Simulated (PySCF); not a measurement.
Gas-phase reaction: 2 SiCl + 5 Cl2 + 2 SiF2 ⇌ 4 SiCl3F

Energies from PySCF, thermal terms from the rigid-rotor harmonic-oscillator model, ideal gas at 1 bar. † marks an energy on the PBE0/def2-TZVP geometry and frequencies; other levels use their own. MP2 freezes the core. 6-31G* has spherical d functions here. Open shells (unrestricted): SiCl (multiplicity 2, electronic degeneracy 4); the rest are closed-shell singlets. Spin-orbit splitting is ignored; it lowers the true energy and changes the entropy of SiCl. B3LYP is the form with VWN-RPA correlation. MP2 isn't extrapolated to the basis-set limit; its ΔH°(298 K) is -2751.8 kJ in def2-SVP and -2768.5 kJ in def2-TZVPP. The harmonic model lacks anharmonicity and excited electronic states, which grow with temperature; levels with a mode under 35 cm⁻¹ are left out.

```
level               ΔE electronic, kJ  ΔH°(298 K), kJ  ΔS°(298 K), J/K  ΔG°(2000 K), kJ
------------------  -----------------  --------------  ---------------  ---------------
B3LYP/def2-TZVP†                -2466           -2437             -779             -963
HF/6-31G*                       -2602           -2570             -792            -1066
HF/def2-TZVP†                   -2603           -2573             -779            -1100
M06-2X/def2-TZVP†               -2641           -2611             -779            -1138
MP2/def2-TZVPP†                 -2798           -2769             -779            -1295
PBE/def2-TZVP†                  -2477           -2447             -779             -974
LDA/def2-TZVP†                  -2691           -2661             -779            -1188
ωB97X-V/def2-TZVP†              -2687           -2658             -779            -1184
```
ΔH° is lowest at MP2/def2-TZVPP† and highest at B3LYP/def2-TZVP†. No reference value is set beside these.
